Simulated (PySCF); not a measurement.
From computed data to an observable: dipole moment from atomic charges

SiF3Cl, SMILES F[Si](F)(F)Cl. Atoms are numbered in the order given.

```xyz
5

F     -1.2946     0.7474     0.8909
Si     0.0000     0.0000     0.3321
F      0.0000    -1.4948     0.8909
F      1.2946     0.7474     0.8909
Cl     0.0000     0.0000    -1.6884
```
Charge 0, spin multiplicity 1.

Geometry: B3LYP-D3(BJ)/def2-SVP.

Charges (e) from PySCF with r2SCAN/def2-TZVP:

| atom | Mulliken | IAO |
|---|---|---|
| F1 | -0.277 | -0.512 |
| Si2 | 1.003 | 1.809 |
| F3 | -0.277 | -0.512 |
| F4 | -0.277 | -0.512 |
| Cl5 | -0.172 | -0.274 |

The dipole moment of the full density is 0.71 D.

What dipole moment does each set of point charges give, and which comes closer to that of the density?


μ = Σ q r, and 1 e Å = 4.8032 D.
Mulliken: Σ q r = (0.000, 0.000, -0.117) e Å, |μ| = 0.56 D.
IAO: Σ q r = (0.000, 0.000, -0.305) e Å, |μ| = 1.47 D.
Mulliken comes closer in size. Point charges leave out the atoms' own dipoles (lone pairs, polarised bonds); fits to the potential absorb them, partitions of the density don't.
